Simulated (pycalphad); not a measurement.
**Effect of Sn content in Zn-Sn**

CALPHAD calculation (pycalphad, COST 507 light-alloy database (1999)), 1 atm. These are 1990s assessments: newer ones move some temperatures and phases. Amounts are mole fractions of atoms.

Problem. One of these alloys has its liquidus at 373 °C, its solidus at 199 °C, and holds HCP_ZN 0.81, BCT_A5 0.19 at 157 °C. Which?
A. Zn-37.8Sn (at.%)
B. Zn-18.9Sn (at.%)
C. Zn-75.6Sn (at.%)
D. Zn-4.73Sn (at.%)
E. Zn-28.35Sn (at.%)

Solution. B, Zn-18.9Sn (at.%). The others: Zn-4.73Sn (at.%), liquidus 399, solidus 199; Zn-28.35Sn (at.%), liquidus 366, solidus 199; Zn-37.8Sn (at.%), liquidus 356, solidus 199; Zn-75.6Sn (at.%), liquidus 254, solidus 199

HCP_ZN is hcp (Zn); BCT_A5 is bct (Sn).
